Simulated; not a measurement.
europium atom (Eu), multiplicity 8 (core potentials on Eu). Base run: the program with PBE/def2-SVP.

The program was given this input:
Input for the program:
```yaml
crystal:
  periodic: [false, false, false]
  atoms:
    - {symbol: Eu, position_ang: [0.00000000, 0.00000000, 0.00000000]}
basis:
  gaussian:
    orbitals: def2-SVP
hamiltonian:
  xc: pbe
magnetization: {spin_polarized: true, initial_magnetization: 7}
```

The base run was repeated with changes; each row names its change, and settings that it needs were set with it.

```csv
change,ΔE vs base (mEh)
base,0.000
lower_state_search = light,0.000
accuracy = high,0.000
"point_charge = charge:1.0 position_ang:2.5493, 1.3951, -0.7447",-63.350
nuclear_model = gaussian,0.000
"final_grid = 4, 8, 17",-0.009
"point_charge = charge:-1.0 position_ang:-0.6571, 2.8832, -0.5056",-59.233
forces = on,0.000
fitting.mean_field = def2-universal-JKFIT,-0.004
"point_charge = charge:0.5 position_ang:1.4176, 2.5626, 0.6506",-13.200
"final_grid = 6, 12, 29",-0.010
```
